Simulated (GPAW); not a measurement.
# Nb2NO2 MXene monolayer: work function by functional and basis

Aim: the work function of both faces of Nb2NO2 MXene monolayer, and its spread over functionals and bases.

Method: GPAW, PAW setups; layer in a repeated cell with vacuum, relaxation of atoms and in-plane cell, in the first sound run; inputs show where later runs differ, in GPAW 26.7.0.

Most raw output is cut from this account.

## (1) The structure

The cell holds 5 atoms: 2 O, 2 Nb and 1 N. Its edges and angles: a = 3.079 Å, b = 3.079 Å, c = 18.798 Å, α = 90.0°, β = 90.0°, γ = 120.0°. Vacuum lies along c.

## (2) Relaxing the atoms

The atoms are relaxed first, since the surface dipole, and with it the work function, follows the positions of the outer layers.

The input, run.py:

```python
import json
import numpy as np
from ase import Atoms
from ase.filters import FrechetCellFilter
from ase.optimize import BFGS
from gpaw import GPAW, PW

slab = Atoms(
    ['O', 'Nb', 'N', 'Nb', 'O'],
    positions=[
        [-0.00000, 1.77771, 7.00000],
        [1.53954, 0.88885, 8.18417],
        [0.00000, 0.00000, 9.39909],
        [-0.00000, 1.77771, 10.61401],
        [1.53954, 0.88885, 11.79818]],
    cell=[[3.07908, 0.0, 0.0], [-1.53954, 2.66656, 0.0], [0.0, 0.0, 18.7982]],
    pbc=[True, True, True])

slab.calc = GPAW(mode=PW(600), xc='PBE', kpts={'size': (12, 12, 1), 'gamma': True},
                 occupations={'name': 'fermi-dirac', 'width': 0.05}, nbands='160%',
                 convergence={'density': 1e-05}, maxiter=200,
                 symmetry={'tolerance': 1e-3}, txt='slab.txt')
result = {}
# The in-plane cell is free; stress needs a cell that repeats along all three vectors
path = []
opt = BFGS(FrechetCellFilter(slab, mask=[1, 1, 0, 0, 0, 1]), maxstep=0.2)
opt.attach(lambda: path.append((slab.get_potential_energy(), slab.positions.tolist(), slab.get_forces().tolist())))
result['relaxed'] = bool(opt.run(fmax=0.02, steps=45))
result['path'] = path
result['cell'] = slab.cell.tolist()
print('in-plane lattice', slab.cell.cellpar().round(4)[[0, 1, 5]])
energy = slab.get_potential_energy()
fermi = slab.calc.get_fermi_level()
v = slab.calc.get_electrostatic_potential().mean((0, 1)) - fermi
n = slab.calc.get_pseudo_density().mean((0, 1))
L = slab.cell[2, 2]
z = np.arange(len(v)) * L / len(v)
low, high = slab.positions[:, 2].min(), slab.positions[:, 2].max()
below, above = np.interp([low - 4.8, high + 4.8], z, v)
slopes = [np.interp(x, z, np.gradient(v, z)) for x in (low - 4.8, high + 4.8)]
eps = np.array([[slab.calc.get_eigenvalues(k, s) for k in range(len(slab.calc.get_ibz_k_points()))]
                for s in range(slab.calc.get_number_of_spins())]) - fermi
top, bottom = eps[eps < 0].max(), eps[eps > 0].min()
dipole = slab.get_dipole_moment()[2]
print(f'energy {energy:.4f} eV, Fermi level {fermi:.4f} eV, dipole {dipole:.5f} e A')
print(f'potential 4.8 A off the faces, from the Fermi level: lower {below:.4f} eV, upper {above:.4f} eV')
print(f'slope of the potential there: lower {slopes[0]:.5f}, upper {slopes[1]:.5f} eV/A')
print(f'nearest levels on the mesh: {top:.4f} and {bottom:.4f} eV')
print('magnetic moment', round(slab.get_magnetic_moment(), 3))
result.update(energy=energy, fermi=fermi, dipole=dipole, below=below, above=above, slopes=slopes, edges=[top, bottom],
              z=z.tolist(), v=v.tolist(), n=n.tolist(), positions=slab.positions.tolist(),
              forces=slab.get_forces(apply_constraint=False).tolist(), moments=slab.get_magnetic_moments().tolist())
json.dump(result, open('result.json', 'w'))
```

Command:

```sh
$ OMP_NUM_THREADS=1 OPENBLAS_NUM_THREADS=1 python run.py
```

Elapsed: 8.1 min, on 1 thread of Intel Xeon Platinum 8488C (Sapphire Rapids), shared host; peak memory 0.45 GiB.

This step gave:

```yaml
dipole_along_the_normal: -2.95e-4 e·Å
levels_nearest_the_fermi_level_on_the_mesh: -0.009062, 0.01730 eV from the Fermi level
```

The electrostatic potential energy of an electron (without an applied field's), less the Fermi level, planar mean by z:

```csv
z (Å),"electrostatic potential energy of an electron (without an applied field's), less the Fermi level, planar mean (eV)"
0,5.64
1,5.64
2,5.64
3,5.64
4,5.64
5,5.63
6,5.18
7,-9.66
8,-23.2
9,-10.1
10,-12.0
11,-17.6
12,-3.18
13,5.42
14,5.64
15,5.64
16,5.64
17,5.64
18,5.64
```

Pseudo valence density, planar mean against z:

```csv
z (Å),"pseudo valence density, planar mean (e/Å³)"
0.00,0
0.52,0
1.04,0
1.57,0
2.09,0
2.44,0
2.96,0
3.48,5.4e-6
4.00,2.8e-5
4.53,1.6e-4
5.05,0.00102
5.57,0.00675
6.09,0.0484
6.61,0.351
6.96,0.833
7.48,0.793
8.01,1.30
8.53,0.993
9.05,0.705
9.57,0.766
10.10,0.742
10.62,1.47
11.14,0.799
11.66,0.944
12.01,0.595
12.53,0.0952
13.05,0.0130
13.58,0.00192
14.10,3.0e-4
14.62,5.1e-5
15.14,9.0e-6
15.67,2.0e-6
16.19,0
16.54,0
17.06,0
17.58,0
18.10,0
18.62,0
```

The relaxation lowered the energy of the cell by 0.159 eV (energies extrapolated to zero smearing; the optimiser's log prints free energies). The largest force left on a free atom is 0.0013 eV/Å.

## (3) Plane waves, PBE

With the geometry fixed, the planar mean of the potential gives the vacuum level on each side.

This step: GPAW, PAW setups; slab in vacuum (GPAW 26.7.0).

The cell differs from the one that the last finished run ended in (c 18.798 → 18.587 Å).

run.py: that of step 2 with these lines changed.

```diff
@@ -3,4 +3,2 @@
 from ase import Atoms
-from ase.filters import FrechetCellFilter
-from ase.optimize import BFGS
 from gpaw import GPAW, PW
@@ -10,23 +8,16 @@
     positions=[
-        [-0.00000, 1.77771, 7.00000],
-        [1.53954, 0.88885, 8.18417],
-        [0.00000, 0.00000, 9.39909],
-        [-0.00000, 1.77771, 10.61401],
-        [1.53954, 0.88885, 11.79818]],
-    cell=[[3.07908, 0.0, 0.0], [-1.53954, 2.66656, 0.0], [0.0, 0.0, 18.7982]],
-    pbc=[True, True, True])
+        [-0.00000, 1.78490, 7.00000],
+        [1.54577, 0.89244, 8.08384],
+        [0.00000, 0.00000, 9.29350],
+        [-0.00000, 1.78490, 10.50316],
+        [1.54577, 0.89244, 11.58699]],
+    cell=[[3.09153, -0.0, 0.0], [-1.54577, 2.67734, 0.0], [0.0, 0.0, 18.587]],
+    pbc=[True, True, False])
 
-slab.calc = GPAW(mode=PW(600), xc='PBE', kpts={'size': (12, 12, 1), 'gamma': True},
+slab.calc = GPAW(mode=PW(500), xc='PBE', kpts={'size': (12, 12, 1), 'gamma': True},
                  occupations={'name': 'fermi-dirac', 'width': 0.05}, nbands='160%',
                  convergence={'density': 1e-05}, maxiter=200,
+                 poissonsolver={'dipolelayer': 'xy'},
                  symmetry={'tolerance': 1e-3}, txt='slab.txt')
 result = {}
-# The in-plane cell is free; stress needs a cell that repeats along all three vectors
-path = []
-opt = BFGS(FrechetCellFilter(slab, mask=[1, 1, 0, 0, 0, 1]), maxstep=0.2)
-opt.attach(lambda: path.append((slab.get_potential_energy(), slab.positions.tolist(), slab.get_forces().tolist())))
-result['relaxed'] = bool(opt.run(fmax=0.02, steps=45))
-result['path'] = path
-result['cell'] = slab.cell.tolist()
-print('in-plane lattice', slab.cell.cellpar().round(4)[[0, 1, 5]])
 energy = slab.get_potential_energy()
```

Elapsed: 35 s, on 1 thread; peak memory 0.23 GiB.

This step gave:

```
dipole along the normal                    : -4.71e-5 e·Å
levels nearest the Fermi level on the mesh : -0.009905, 0.01548 eV from the Fermi level
upper work function                        : 5.643 eV
lower work function                        : 5.642 eV
```

The electrostatic potential energy of an electron (without an applied field's), less the Fermi level, planar mean by z:

z (Å), electrostatic potential energy of an electron (without an applied field's), less the Fermi level, planar mean (eV) and a bar from the least value:
```
      0.0        5.6 ##############################
      0.5        5.6 ##############################
      1.0        5.6 ##############################
      1.5        5.6 ##############################
      2.0        5.6 ##############################
      2.5        5.6 ##############################
      3.0        5.6 ##############################
      3.5        5.6 ##############################
      4.0        5.6 ##############################
      4.5        5.6 ##############################
      5.0        5.6 ##############################
      5.5        5.5 ##############################
      6.0        5.0 #############################
      6.5        1.3 ##########################
      7.0      -11.8 #############
      7.5      -12.8 ############
      8.0      -24.9 
      8.5      -16.9 ########
      9.0      -10.8 ##############
      9.5      -12.3 #############
     10.0      -14.5 ##########
     10.5      -25.3 
     11.0      -14.7 ##########
     11.5      -12.3 #############
     12.0       -0.4 ########################
     12.5        4.7 #############################
     13.0        5.5 ##############################
     13.5        5.6 ##############################
     14.0        5.6 ##############################
     14.5        5.6 ##############################
     15.0        5.6 ##############################
     15.5        5.6 ##############################
     16.0        5.6 ##############################
     16.5        5.6 ##############################
     17.0        5.6 ##############################
     17.5        5.6 ##############################
     18.0        5.6 ##############################
```

The pseudo valence density, planar mean oscillates, so the rows of the table below give means over windows of 1.16 Å about each position, cut where the curve ends. Its maxima inside the range that stand out by 2 % of the span (Å: e/Å³): 7.0: 0.925, 8.1: 1.45, 9.3: 0.780, 10.5: 1.45, 11.6: 0.925. Its minima: 7.6: 0.797, 8.7: 0.670, 9.9: 0.670, 11.0: 0.797.

Table of pseudo valence density, planar mean by z; means over each step:

```csv
z (Å),"pseudo valence density, planar mean (e/Å³)"
4.06,9.4e-5
5.22,0.00574
6.38,0.334
7.54,1.01
8.70,0.882
9.86,0.869
11.02,1.02
12.18,0.354
13.34,0.00647
14.50,1.1e-4
```

Force by atom:

```csv
atom,x (eV/Å),y (eV/Å),z (eV/Å),size
O1,0.0000,0.0000,-0.0803,0.0803
Nb2,0.0000,0.0000,-0.0108,0.0108
N3,0.0000,0.0000,0.0000,0.0000
Nb4,0.0000,0.0000,0.0108,0.0108
O5,0.0000,0.0000,0.0803,0.0803
```

The potential is flat to 2.4e-4 eV/Å where it is read, so the vacuum is wide enough.

## (4) Self-consistent run: xc = "LDA"

The same geometry under LDA, to see how far the functional moves the levels against the vacuum.

run.py: that of step 3 with these lines changed.

```diff
@@ -16,3 +16,3 @@
 
-slab.calc = GPAW(mode=PW(500), xc='PBE', kpts={'size': (12, 12, 1), 'gamma': True},
+slab.calc = GPAW(mode=PW(500), xc='LDA', kpts={'size': (12, 12, 1), 'gamma': True},
                  occupations={'name': 'fermi-dirac', 'width': 0.05}, nbands='160%',
```

Wall time 36 s (1 thread); peak memory 0.23 GiB.

Numbers from this step:

```yaml
dipole_along_the_normal: -4.64e-5 e·Å
levels_nearest_the_fermi_level_on_the_mesh: -0.01075, 0.01628 eV from the Fermi level
upper_work_function: 6.009 eV
lower_work_function: 6.008 eV
```

The electrostatic potential energy of an electron (without an applied field's), less the Fermi level, planar mean by z:

z (Å), electrostatic potential energy of an electron (without an applied field's), less the Fermi level, planar mean (eV) and a bar from the least value:
```
      0.0        6.0 ##############################
      0.5        6.0 ##############################
      1.0        6.0 ##############################
      1.5        6.0 ##############################
      2.0        6.0 ##############################
      2.5        6.0 ##############################
      3.0        6.0 ##############################
      3.5        6.0 ##############################
      4.0        6.0 ##############################
      4.5        6.0 ##############################
      5.0        6.0 ##############################
      5.5        5.9 ##############################
      6.0        5.3 #############################
      6.5        1.6 ##########################
      7.0      -11.5 #############
      7.5      -12.5 ############
      8.0      -24.5 
      8.5      -16.6 ########
      9.0      -10.5 ##############
      9.5      -12.0 #############
     10.0      -14.2 ##########
     10.5      -25.0 
     11.0      -14.4 ##########
     11.5      -12.0 #############
     12.0       -0.1 ########################
     12.5        5.1 #############################
     13.0        5.9 ##############################
     13.5        6.0 ##############################
     14.0        6.0 ##############################
     14.5        6.0 ##############################
     15.0        6.0 ##############################
     15.5        6.0 ##############################
     16.0        6.0 ##############################
     16.5        6.0 ##############################
     17.0        6.0 ##############################
     17.5        6.0 ##############################
     18.0        6.0 ##############################
```

The pseudo valence density, planar mean oscillates, so the rows of the table below give means over windows of 1.16 Å about each position, cut where the curve ends. Its maxima inside the range that stand out by 2 % of the span (Å: e/Å³): 7.0: 0.925, 8.1: 1.45, 9.3: 0.780, 10.5: 1.45, 11.6: 0.925. Its minima: 7.6: 0.798, 8.7: 0.670, 9.9: 0.670, 11.0: 0.798.

Pseudo valence density, planar mean against z; means over each step:

```csv
z (Å),"pseudo valence density, planar mean (e/Å³)"
4.06,8.6e-5
5.22,0.00577
6.38,0.334
7.54,1.01
8.70,0.882
9.86,0.869
11.02,1.02
12.18,0.354
13.34,0.00651
14.50,9.7e-5
```

Force by atom:

```csv
atom,x (eV/Å),y (eV/Å),z (eV/Å),size
O1,0.000,0.000,0.746,0.746
Nb2,0.000,0.000,0.018,0.018
N3,0.000,0.000,0.000,0.000
Nb4,0.000,0.000,-0.018,0.018
O5,0.000,0.000,-0.746,0.746
```

The upper face's work function is 6.009 eV, against 5.643 eV in the first plane-wave PBE run at this geometry.

## (5) Self-consistent run: xc = "RPBE"

The same geometry under RPBE, to see how far the functional moves the levels against the vacuum.

run.py: that of step 4 with these lines changed.

```diff
@@ -16,3 +16,3 @@
 
-slab.calc = GPAW(mode=PW(500), xc='LDA', kpts={'size': (12, 12, 1), 'gamma': True},
+slab.calc = GPAW(mode=PW(500), xc='RPBE', kpts={'size': (12, 12, 1), 'gamma': True},
                  occupations={'name': 'fermi-dirac', 'width': 0.05}, nbands='160%',
```

It took 35 s on 1 thread; peak memory 0.23 GiB.

Numbers from this step:

| Quantity | Value |
| --- | --- |
| dipole along the normal | -4.72e-5 e·Å |
| levels nearest the Fermi level on the mesh | -0.008787, 0.01472 eV from the Fermi level |
| upper work function | 5.500 eV |
| lower work function | 5.499 eV |

The upper face's work function is 5.500 eV, against 5.643 eV in the first plane-wave PBE run at this geometry.

## (6) OptPBE vdW: xc = "optPBE-vdW"

The same geometry under optPBE-vdW, to see how far the functional moves the levels against the vacuum (the van der Waals functionals take revPBE setups).

run.py: that of step 5 with these lines changed.

```diff
@@ -16,3 +16,3 @@
 
-slab.calc = GPAW(mode=PW(500), xc='RPBE', kpts={'size': (12, 12, 1), 'gamma': True},
+slab.calc = GPAW(mode=PW(500), xc='optPBE-vdW', kpts={'size': (12, 12, 1), 'gamma': True},
                  occupations={'name': 'fermi-dirac', 'width': 0.05}, nbands='160%',
```

The job ended after 44 s (1 thread; peak memory 0.36 GiB).

Numbers from this step:

```
dipole along the normal                    : -4.70e-5 e·Å
levels nearest the Fermi level on the mesh : -0.004706, 0.01537 eV from the Fermi level
upper work function                        : 5.915 eV
lower work function                        : 5.914 eV
```

Table of electrostatic potential energy of an electron (without an applied field's), less the Fermi level, planar mean by z:

```csv
z (Å),"electrostatic potential energy of an electron (without an applied field's), less the Fermi level, planar mean (eV)"
0,5.92
1,5.91
2,5.91
3,5.91
4,5.91
5,5.89
6,5.19
7,-11.7
8,-24.8
9,-10.8
10,-14.5
11,-14.6
12,-0.235
13,5.74
14,5.91
15,5.91
16,5.91
17,5.92
18,5.92
```

The upper face's work function is 5.915 eV, against 5.643 eV in the first plane-wave PBE run at this geometry.

## (7) Self-consistent run: xc = "revPBE"

The same geometry under revPBE, to see how far the functional moves the levels against the vacuum.

run.py: that of step 6 with these lines changed.

```diff
@@ -16,3 +16,3 @@
 
-slab.calc = GPAW(mode=PW(500), xc='optPBE-vdW', kpts={'size': (12, 12, 1), 'gamma': True},
+slab.calc = GPAW(mode=PW(500), xc='revPBE', kpts={'size': (12, 12, 1), 'gamma': True},
                  occupations={'name': 'fermi-dirac', 'width': 0.05}, nbands='160%',
```

Elapsed: 37 s, on 1 thread; peak memory 0.23 GiB.

Numbers from this step:

* dipole along the normal: -4.72e-5 e·Å
* levels nearest the Fermi level on the mesh: -0.008849, 0.01495 eV from the Fermi level
* upper work function: 5.509 eV
* lower work function: 5.508 eV

Table of electrostatic potential energy of an electron (without an applied field's), less the Fermi level, planar mean by z:

```csv
z (Å),"electrostatic potential energy of an electron (without an applied field's), less the Fermi level, planar mean (eV)"
0.0,5.51
0.5,5.51
1.0,5.51
1.5,5.51
2.0,5.51
2.5,5.51
3.0,5.51
3.5,5.51
4.0,5.51
4.5,5.50
5.0,5.48
5.5,5.39
6.0,4.84
6.5,1.14
7.0,-11.9
7.5,-12.9
8.0,-24.9
8.5,-17.0
9.0,-10.9
9.5,-12.4
10.0,-14.6
10.5,-25.4
11.0,-14.8
11.5,-12.4
12.0,-0.501
12.5,4.58
13.0,5.35
13.5,5.48
14.0,5.50
14.5,5.51
15.0,5.51
15.5,5.51
16.0,5.51
16.5,5.51
17.0,5.51
17.5,5.51
18.0,5.51
```

The upper face's work function is 5.509 eV, against 5.643 eV in the first plane-wave PBE run at this geometry.

[end of part 1 of 2]

[Logs are printed without paths, hosts, clocks, repeated set-up lines and the standing remarks that a program may print on its own settings, such as how far it seeks lower states.]

[Hosts, paths, dates, database ids (printed as entryN), source tags and the programs' standing remarks are cut or masked in the printed files.]
